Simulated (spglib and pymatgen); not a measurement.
DyNiSn structure problem

This cell was written in a non-standard basis with a shifted origin.

```
CELL_PARAMETERS angstrom
     -7.21868    -5.90872    -6.43380
     -2.68487     2.58004    -2.42961
      4.05324    -6.54863    -3.29682
ATOMIC_POSITIONS crystal
  Dy 0.74514 0.39719 0.04675
  Dy 0.84100 0.70547 0.45089
  Dy 0.24514 0.37023 0.01979
  Dy 0.34100 0.67851 0.42393
  Ni 0.62785 0.81899 0.85126
  Ni 0.45829 0.25671 0.61942
  Ni 0.95829 0.65811 0.02082
  Ni 0.12785 0.41759 0.44986
  Sn 0.62964 0.42536 0.45942
  Sn 0.12964 0.80406 0.83812
  Sn 0.95650 0.27164 0.63256
  Sn 0.45650 0.65034 0.01126
```

Task: Reduce this cell to its standard setting and name the space group.

Result: Orthorhombic, point group mmm, Pearson symbol oP12; the primitive cell holds 12 atoms. Sites, in one of the equivalent choices of origin:

Space group Pnma (No. 62); a = 7.1003 Å, b = 4.4461 Å, c = 7.6311 Å, α = 90.00°, β = 90.00°, γ = 90.00°

```tsv
atom	site	symmetry	x	y	z
Dy	4c	.m.	0.4865	0.2500	0.2021
Ni	4c	.m.	0.2007	0.2500	0.9152
Sn	4c	.m.	0.1894	0.7500	0.0866
```

Structure: Materials Project mp-510152, relaxed with DFT. Worked out with spglib and pymatgen to 0.01 Å.
